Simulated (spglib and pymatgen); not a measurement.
## Ba$_{6}$Ru$_{2}$Pt(ClO$_{6}$)$_{2}$: one structure

A powder of Ba$_{6}$Ru$_{2}$Pt(ClO$_{6}$)$_{2}$ is trigonal.

Simulated powder pattern, Ag Kα, λ = 0.560885 Å (kinematic, ideal powder, no thermal factors, no anomalous dispersion; the 18 strongest lines at most, above 1 %, up to 2θ = 30°):

```csv
2θ (°),I/Imax (%)
2.10,100
6.63,24
8.91,26
10.51,31
10.90,66
11.10,7.9
14.09,19
14.13,10
15.16,15
15.18,14
16.06,8.6
17.85,8.5
17.88,8.8
18.71,13
18.93,15
20.98,8.1
21.89,13
29.10,8.4
```

Q: Index the lines and give the lattice centring and cell parameters.

A: Centring P, a = b = 5.9074 Å, c = 15.2807 Å, α = β = 90.00°, γ = 120.00°. Lines: 2.10° (0001), 6.63° (0 1 -1 1)+(1 0 -1 1), 8.91° (1 0 -1 3)+(0 1 -1 3), 10.51° (0 1 -1 4)+(1 0 -1 4), 10.90° (1 1 -2 0), 11.10° (1 1 -2 1), 14.09° (0 2 -2 3)+(2 0 -2 3), 14.13° (0 1 -1 6)+(1 0 -1 6), 15.16° (2 0 -2 4)+(0 2 -2 4), 15.18° (1 1 -2 5), 16.06° (1 0 -1 7)+(0 1 -1 7), 17.85° (2 1 -3 3)+(1 2 -3 3), 17.88° (0 2 -2 6)+(2 0 -2 6), 18.71° (1 2 -3 4)+(2 1 -3 4), 18.93° (3 0 -3 0), 20.98° (1 2 -3 6)+(2 1 -3 6), 21.89° (2 2 -4 0), 29.10° (4 1 -5 0). The structure behind the pattern has space group P-3m1 (No. 164); the lines alone need not fix it.

The structure is the DFT-relaxed one (GGA, GGA+U or r2SCAN) of Materials Project entry mp-554949. By spglib and pymatgen, symprec 0.01 Å.
